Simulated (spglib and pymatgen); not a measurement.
Total pair distribution g(r) of the ideal crystal, all pairs weighted alike, broadened by a Gaussian of σ = 0.08 Å:

```csv
r (Å),g(r)
2.1,0.00
2.2,0.01
2.3,0.25
2.4,1.40
2.5,2.94
2.6,2.92
2.7,1.93
2.8,2.16
2.9,1.45
3.0,1.29
3.1,0.95
3.2,1.04
3.3,1.83
3.4,1.68
3.5,0.60
3.6,0.07
3.7,0.00
3.8,0.00
3.9,0.01
4.0,0.23
4.1,1.00
4.2,1.42
4.3,1.32
4.4,1.70
4.5,1.71
4.6,0.73
4.7,0.54
4.8,1.43
4.9,1.35
5.0,0.55
5.1,0.50
5.2,1.33
5.3,2.02
5.4,1.18
5.5,0.31
5.6,0.54
5.7,0.97
5.8,1.21
5.9,1.49
6.0,0.90
```

**Question.** Pick the candidate that matches the pair distribution.
A) Sm(SiIr)2, I4/mmm (No. 139), a = b = 4.0902 Å, c = 10.0402 Å, α = β = γ = 90.00°
B) Sm(Re2Si)2, P4₂/mnm (No. 136), a = b = 7.4130 Å, c = 4.1342 Å, α = β = γ = 90.00°
C) SmSi3Ir, I4mm (No. 107), a = b = 4.2188 Å, c = 9.8026 Å, α = β = γ = 90.00°
D) TaReSi, P-62m (No. 189), a = b = 6.8116 Å, c = 3.2554 Å, α = β = 90.00°, γ = 120.00°

**Answer.** B, Sm(Re2Si)2, P4₂/mnm (No. 136), a = b = 7.4130 Å, c = 4.1342 Å, α = β = γ = 90.00°

Other candidates: TaReSi, DFT-relaxed, Materials Project mp-1079158; Sm(SiIr)2, DFT-relaxed, Materials Project mp-12097; SmSi3Ir, DFT-relaxed, Materials Project mp-1068639.

Coordinates from mp-1104658 of the Materials Project (computed, not measured). (spglib and pymatgen; tolerance 0.01 Å.)
